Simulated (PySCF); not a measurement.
Sn(H)3(NMe2) (C2H9NSn), SMILES C[N](C)[SnH3].

Geometry optimised at B3LYP-D3(BJ)/def2-SVP. The structure was generated by enumeration; whether it is a known compound was not checked. The def2 effective core potentials stand for the cores of Sn; spin–orbit coupling is left out.

Two levels are set side by side: PBE/def2-TZVP (PySCF) and CAM-B3LYP/def2-TZVP (PySCF). Same geometry, gas phase. Differences are taken from unrounded values.

| quantity | CAM-B3LYP | PBE | PBE minus CAM-B3LYP |
|---|---|---|---|
| orbital gap (eV) | 8.11 | 3.83 | -4.27 |
| highest occupied level (eV) | -7.34 | -4.70 | 2.64 |
| lowest empty level (eV) | 0.77 | -0.87 | -1.64 |
| dipole moment (D) | 0.39 | 0.27 | -0.12 |
| mean polarisability (bohr³) | 74.2 | 78.7 | 4.5 |

Without exact exchange PBE keeps part of each electron's self-repulsion, which lifts occupied levels and narrows the gap. PBE's more diffuse valence density responds more strongly to a field. Differences between two approximate levels are no errors against the true value.

Rough cost on one machine, each run with all the roots and properties that it gave: CAM-B3LYP against PBE within a factor of 2.
